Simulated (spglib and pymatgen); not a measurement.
An unreduced description of a crystal follows.

```xyz
26
Lattice="-7.3088 4.2198 15.5945 2.4363 -4.2198 0.0000 7.3088 -4.2198 0.0000" Properties=species:S:1:pos:R:3 pbc="T T T"
Al     0.4802    -2.1725    14.7027
Al     2.9165    -3.5791    10.3736
Al     2.9165    -3.5791     6.9054
Al     0.4802    -2.1725     2.5764
B      0.4802    -2.1725    10.9144
B      2.9165    -3.5791     3.1172
B      0.4802    -2.1725     6.3646
B     -4.3924     0.6407    14.1618
Na    -1.9560    -0.7659     8.6395
Na     5.3528    -4.9857     0.8423
Na    -1.9560    -0.7659    12.5381
Na     5.3528    -4.9857     4.7409
O      3.5268    -4.8199     3.1180
O      1.8599    -2.2644     6.3638
O      2.9165    -3.5791     8.6395
O     -0.1300    -0.9318     6.3638
O      7.7891    -6.3923     0.8423
O     -0.8994    -2.2644    10.9152
O      1.5369    -3.4872     3.1180
O     -5.1617     1.7895    14.1611
O      1.2497    -3.3214    10.9152
O      4.5834    -3.3214     6.3638
O     -0.1300    -0.6001    14.1611
O      1.0905    -0.9318    10.9152
O     -3.0127     0.7326    14.1611
O      3.6860    -2.4302     3.1180
```

### Question
Find the space group, the conventional cell and the occupied Wyckoff positions.

### Answer
Trigonal, point group -3m, Pearson symbol hP26; the primitive cell holds 26 atoms. Sites, in one of the equivalent choices of origin:

Space group P-31c (No. 163); a = b = 4.873 Å, c = 15.595 Å, α = β = 90.00°, γ = 120.00°

| atom | site | symmetry | x | y | z |
|---|---|---|---|---|---|
| Na | 2a | 3.2 | 0.0000 | 0.0000 | 0.2500 |
| Na | 2b | -3.. | 0.0000 | 0.0000 | 0.0000 |
| Al | 4f | 3.. | 0.6667 | 0.3333 | 0.1388 |
| B | 4f | 3.. | 0.3333 | 0.6667 | 0.1041 |
| O | 12i | 1 | 0.0393 | 0.3944 | 0.1041 |
| O | 2d | 3.2 | 0.6667 | 0.3333 | 0.2500 |

The structure is the DFT-relaxed one (GGA, GGA+U or r2SCAN) of Materials Project entry mp-554041. By spglib and pymatgen, symprec 0.01 Å.
